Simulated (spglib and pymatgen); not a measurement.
**LaNiGe₃ structure problem**

A powder of LaNiGe₃ is tetragonal.

Simulated powder pattern, Co Kα, λ = 1.79026 Å (kinematic, ideal powder, no thermal factors, no anomalous dispersion; the 18 strongest lines at most, above 1 %, up to 2θ = 90°):

```csv
2θ (°),I/Imax (%)
25.81,5.2
33.43,14
39.98,100
40.23,49
43.41,12
47.99,62
55.87,13
60.66,14
64.36,25
66.69,14
70.22,20
77.34,12
80.04,2.4
80.84,13
83.99,25
84.15,6.0
85.43,4.5
86.28,7.1
```

Q: Assign Miller indices and find the cell.

A: Centring I, a = b = 4.4021 Å, c = 9.6821 Å, α = β = γ = 90.00°. Lines: 25.81° (101), 33.43° (110), 39.98° (112), 40.23° (103), 43.41° (004), 47.99° (200), 55.87° (114), 60.66° (105), 64.36° (213), 66.69° (204), 70.22° (220), 77.34° (116), 80.04° (310), 80.84° (215), 83.99° (312), 84.15° (303), 85.43° (107), 86.28° (224). The structure behind the pattern has space group I4mm (No. 107); the lines alone need not fix it.

Coordinates from mp-1207245 of the Materials Project (computed, not measured). (spglib and pymatgen; tolerance 0.01 Å.)
